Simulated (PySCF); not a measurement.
Gas-phase reaction: GeHCl + 2 H₂ = GeH₄ + HCl

Computed with PySCF and rigid-rotor harmonic-oscillator thermochemistry at 1 bar. † marks an energy on the PBE0/def2-TZVP geometry and frequencies; other levels use their own. 6-31G* has spherical d functions here. All species are closed-shell singlets. B3LYP is the form with VWN-RPA correlation. Ge: all electrons, no relativistic terms. GeHCl: computed as isolated molecules; such fragments, hydroxides, amides, oligomers or adducts are transient or little studied in the gas. The harmonic model lacks anharmonicity and excited electronic states, which grow with temperature; levels with a mode under 35 cm⁻¹ are left out.

ΔH° and ΔS° at 298 K: B3LYP/6-31G* -30 kJ, -121 J/K; B3LYP/def2-TZVP† -44 kJ, -121 J/K; BLYP/def2-TZVP† -22 kJ, -121 J/K.

**Question.** With the heat capacities included, give log10 K (1 bar) at 800, 1000, 1400, 1600, 2000 K from B3LYP/6-31G*, B3LYP/def2-TZVP†, BLYP/def2-TZVP†.

**Answer.** 
```csv
T (K),B3LYP/6-31G*,B3LYP/def2-TZVP†,BLYP/def2-TZVP†
800,-4.7,-3.8,-5.2
1000,-5.2,-4.5,-5.6
1400,-5.7,-5.2,-6.0
1600,-5.9,-5.4,-6.1
2000,-6.1,-5.7,-6.3
```
